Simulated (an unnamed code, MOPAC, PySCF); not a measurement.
Dissociation curve of HBr (cation, charge +1), lowest doublet found (which spin is the ground state isn't settled by this scan).

Methods: FCI = full CI/aug-cc-pVDZ, cores with 3d frozen (unnamed code); UHF/aug-cc-pVDZ (unnamed code); UMP2 = MP2 on UHF/aug-cc-pVDZ, cores with 3d frozen in the unnamed code; UCCSD = CCSD on UHF/aug-cc-pVDZ, cores with 3d frozen (unnamed code); UCCSD(T) = CCSD(T) on UHF/aug-cc-pVDZ, cores with 3d frozen (unnamed code); CASSCF(7,5)/aug-cc-pVDZ (unnamed code); MRCISD+Q = FIC MRCISD+Q on CASSCF(7,5)/aug-cc-pVDZ, cores with 3d frozen run with the unnamed code; NEVPT2 = SC NEVPT2 on CASSCF(7,5)/aug-cc-pVDZ, cores with 3d frozen run with the unnamed code; NEVPT4(SD) = FIC NEVPT4(SD) on CASSCF(7,5)/aug-cc-pVDZ, cores with 3d frozen (unnamed code); UCCSDT = CCSDT on UHF/aug-cc-pVDZ, cores with 3d frozen (unnamed code); UCCSDT(Q) = CCSDT(Q) on UHF/aug-cc-pVDZ, cores with 3d frozen (unnamed code); UKS-BLYP = unrestricted BLYP/aug-cc-pVDZ in the unnamed code; UKS-B3LYP = unrestricted B3LYP/aug-cc-pVDZ (unnamed code); UKS-PBE = unrestricted PBE/aug-cc-pVDZ (unnamed code); PM6, unrestricted, heats of formation (MOPAC); PM7, unrestricted, heats of formation (MOPAC); UKS-B3LYP/6-31G* = PySCF with unrestricted B3LYP/6-31G*, spherical d; UHF/STO-3G = unrestricted Hartree-Fock/STO-3G (PySCF 2.14.0); UHF/LANL2DZ = unrestricted Hartree-Fock/LANL2DZ, with its core potentials past Ne run with PySCF.

Minimum and curvature come from a quartic fit to the scan points round the minimum, the wavenumber from the most abundant isotopes. The energy at the longest distance isn't given for restricted levels, nor where a curve turns over.

| method | R at the minimum / Å | force constant / mdyn Å⁻¹ | E(5.13 Å) − E(min) / kcal/mol | harmonic wavenumber / cm⁻¹ |
|---|---|---|---|---|
| FCI | 1.461 | 3.53 | 87.4 | 2450 |
| UHF | 1.443 | 3.92 | 66.3 | 2590 |
| UMP2 | 1.454 | 3.68 | 84.5 | 2510 |
| UCCSD | 1.459 | 3.59 | 86.4 | 2470 |
| UCCSD(T) | 1.460 | 3.55 | 87.1 | 2460 |
| CASSCF(7,5) | 1.466 | 3.40 | 79.0 | 2410 |
| MRCISD+Q | 1.461 | 3.54 | 87.1 | 2460 |
| NEVPT2 | 1.463 | 3.48 | 85.5 | 2440 |
| NEVPT4(SD) | 1.461 | 3.53 | 87.0 | 2450 |
| UCCSDT | 1.461 | 3.54 | 87.2 | 2460 |
| UCCSDT(Q) | 1.461 | 3.53 | 87.2 | 2450 |
| UKS-BLYP | 1.482 | 3.12 | — | 2310 |
| UKS-B3LYP | 1.468 | 3.37 | — | 2400 |
| UKS-PBE | 1.476 | 3.24 | — | 2350 |
| PM6 | 1.473 | 3.11 | 99.4 | 2300 |
| PM7 | 1.450 | 3.43 | 90.5 | 2420 |
| UKS-B3LYP/6-31G* | 1.464 | 3.52 | — | 2450 |
| UHF/STO-3G | 1.470 | 4.65 | 72.5 | 2810 |
| UHF/LANL2DZ | 1.467 | 3.28 | 49.0 | 2360 |

A dash means that the run gave no value there, or that the column was ended at a point which the program doubted or which failed a test of continuity chosen for this set; such a test can also cut sound points.

The unrestricted determinant behind UHF, UMP2, UCCSD, UCCSD(T), UCCSDT, UCCSDT(Q), UHF/STO-3G, UHF/LANL2DZ is spin-contaminated at 1.90 to 5.13 Å (<S²> up to 1.8, against 0.75 for a pure doublet). The unrestricted determinant behind UKS-BLYP, UKS-B3LYP, UKS-PBE, UKS-B3LYP/6-31G* is spin-contaminated at 2.43 to 5.13 Å (<S²> up to 1.4, against 0.75 for a pure doublet).
